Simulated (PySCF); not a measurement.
Gas-phase reaction: 4 (CH₃)₂SiH₂ + C₄H₈ (isobutene) = 4 (CH₃)₃SiH

Energies from PySCF (xtb for GFN2), thermal terms from the rigid-rotor harmonic-oscillator model, ideal gas at 1 bar. † marks an energy on the PBE0/def2-TZVP geometry and frequencies; other levels use their own. All species are closed-shell singlets. The harmonic model lacks anharmonicity and excited electronic states, which grow with temperature; levels with a mode under 35 cm⁻¹ are left out. Internal rotation in (CH₃)₂SiH₂, C₄H₈ (isobutene), (CH₃)₃SiH is treated as a harmonic vibration of one conformer, which makes the entropy rough.

| level | ΔE electronic, kJ | ΔH°(298 K), kJ | ΔS°(298 K), J/K | ΔG°(1800 K), kJ |
|---|---|---|---|---|
| BLYP/def2-TZVP† | -204 | -184 | -153 | 62 |
| GFN2-xTB | -26 | 4 | -141 | 241 |
| PBE/def2-SVP | -226 | -206 | -151 | 37 |
| PBE0/def2-TZVP | -253 | -233 | -153 | 12 |
| r2SCAN/def2-TZVP† | -260 | -240 | -153 | 5 |
| ωB97X-V/def2-TZVP† | -256 | -236 | -153 | 9 |
ΔH° is lowest at r2SCAN/def2-TZVP† and highest at GFN2-xTB. No reference value is set beside these.
